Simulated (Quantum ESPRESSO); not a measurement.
Quick settings and what they miss: TiTc (P1, 2 atoms in the cell)

Self-consistent single point.

```yaml
crystal:
  lattice:
    - [3.09447, 0.00000, 0.00000]
    - [0.00000, 3.09447, 0.00000]
    - [0.00000, 0.00000, 3.09447]
  atoms:
    - { symbol: Ti, position: [0.47525, 0.48835, 0.47089] }
    - { symbol: Tc, position: [0.02475, 0.01165, 0.02911] }
```

Computed with PBEsol, GBRV 1.5 ultrasoft (PBESOL) pseudopotentials (plane waves; Quantum ESPRESSO 7.5).

Base settings: ecutwfc = 50 Ry; ecutrho = 400 Ry; occupations = smearing; smearing = gaussian; degauss = 0.0099958 Ry; potentials = {Ti: ti_pbesol_v1.4.uspp.F.UPF, Tc: tc_pbesol_v1.uspp.F.UPF}; K_POINTS = automatic 9 9 9 1 1 1; conv_thr = 1e-10 Ry; mixing_beta = 0.5.

Tight run (finer mesh or higher cutoff; not a proven limit): ecutwfc: 50 Ry → 70 Ry; ecutrho: 400 Ry → 560 Ry; conv_thr: 1e-10 Ry → 7.3e-11 Ry; K_POINTS: automatic 9 9 9 1 1 1 → automatic 13 13 13 1 1 1. It gave Fermi level (on the code's own zero) 18.35 eV; pressure -1.74 GPa; largest force (vector length) 1.765 eV/Å.

Quick runs, as changes from the base:
- A: the base itself
- B: ecutwfc: 50 Ry → 35 Ry; ecutrho: 400 Ry → 280 Ry; K_POINTS: automatic 9 9 9 1 1 1 → automatic 8 8 8 1 1 1
- C: ecutwfc: 50 Ry → 25 Ry; ecutrho: 400 Ry → 200 Ry; K_POINTS: automatic 9 9 9 1 1 1 → automatic 4 4 4 1 1 1
- D: ecutwfc: 50 Ry → 25 Ry; ecutrho: 400 Ry → 200 Ry; K_POINTS: automatic 9 9 9 1 1 1 → automatic 2 2 2 1 1 1
- E: ecutwfc: 50 Ry → 30 Ry; ecutrho: 400 Ry → 240 Ry; conv_thr: 1e-10 Ry → 7.3e-06 Ry; K_POINTS: automatic 9 9 9 1 1 1 → automatic 3 3 3 1 1 1
- F: ecutwfc: 50 Ry → 35 Ry; ecutrho: 400 Ry → 280 Ry; degauss: 0.0099958 Ry → 0.036749 Ry; K_POINTS: automatic 9 9 9 1 1 1 → automatic 4 4 4 1 1 1

Energies are extrapolated to zero smearing width, which holds to low order in the width alone (under cold and Methfessel-Paxton smearing the free energy itself is taken).

Dashes: time of C, D, E, F, under 30 s; pressure of E, not trusted under this conv_thr with d or f elements.

The count of work is k-points × plane waves × bands × iterations; it is no time. Core times come from one kind of shared machine and are given to one figure; runs under 30 s give none.

The starting cell comes from a database of computed structures (which also holds hypothetical and non-ambient phases and stackings), without a prior relaxation at this level. Its atoms were displaced at random from the sites of space group no. 221. Spin polarisation is off. In the base run, forces exceed 1 eV/Å.

| run | energy less tight (meV/atom) | pressure less tight (GPa) | largest miss in a force vector (eV/Å) | count of work / tight | core time / tight (rough) |
|---|---|---|---|---|---|
| A | 12.7 | -0.21 | 0.010 | 0.19 | 0.3 |
| B | 15.2 | -0.65 | 0.075 | 0.089 | 0.1 |
| C | 218.8 | -6.27 | 0.045 | 0.0063 | – |
| D | -218.5 | -8.90 | 0.248 | 0.00076 | – |
| E | -60.7 | – | 0.289 | 0.0022 | – |
| F | 117.7 | 2.14 | 0.028 | 0.010 | – |

Among the runs at the tight run's level, the energy misses run from 12.7 to 218.8 meV/atom.
